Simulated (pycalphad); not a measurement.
CALPHAD calculation (pycalphad, COST 507 light-alloy database (1999)), 1 atm. The database dates from 1999; later assessments differ in places, in temperatures and in the compounds included. Amounts are mole fractions of atoms.

Task: Give the equilibrium state of Al-1.662Fe (wt.%) at 627 °C.

Result: 
```
T = 900.00 K, P = 101325 Pa, N = 1 mol of atoms
G = -36682 J/mol, H = 16042 J/mol, S = 58.58 J/(mol K)  (SER reference)
chemical potentials (J/mol): Al -35863, Fe -137020
phase             fraction      x(Al)      x(Fe)
FCC_A1              0.9665     0.9998   0.000167
AL13FE4             0.0335     0.7629     0.2371
```

Database names, with the compositions (at.%) that they take in these runs: AL13FE4: Al 76 Fe 24. FCC_A1 is fcc.
